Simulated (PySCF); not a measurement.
Gas-phase reaction: 2 AlCl₂ + AlH₂Cl ⇌ 2 AlHCl₂ + AlCl

Method: PySCF energies plus ideal-gas RRHO corrections (1 bar). † marks an energy on the PBE0/def2-TZVP geometry and frequencies; other levels use their own. CCSD(T) freezes the core. 6-31G* has spherical d functions here. Open shells (unrestricted): AlCl₂ (multiplicity 2); the rest are closed-shell singlets. AlH₂Cl, AlHCl₂: computed as isolated molecules; such fragments, hydroxides, amides, oligomers or adducts are transient or little studied in the gas. CCSD(T) isn't extrapolated to the basis-set limit; its ΔH°(298 K) is -209.2 kJ in def2-SVP and -204.2 kJ in def2-TZVPP. The harmonic model lacks anharmonicity and excited electronic states, which grow with temperature; levels with a mode under 35 cm⁻¹ are left out.

| level | ΔE electronic, kJ | ΔH°(298 K), kJ | ΔS°(298 K), J/K | ΔG°(1200 K), kJ |
|---|---|---|---|---|
| CCSD(T)/def2-SVP† | -211 | -209 | -28 | -179 |
| HF/6-31G* | -138 | -136 | -27 | -106 |
| M06-2X/def2-TZVP† | -187 | -185 | -28 | -154 |
| PBE/def2-SVP | -184 | -181 | -28 | -150 |
| PBE/def2-TZVP† | -178 | -176 | -28 | -145 |
| PBE0/def2-SVP† | -185 | -183 | -28 | -152 |
| r2SCAN/def2-TZVP† | -161 | -159 | -28 | -129 |
ΔH° is lowest at CCSD(T)/def2-SVP† and highest at HF/6-31G*. No reference value is set beside these.
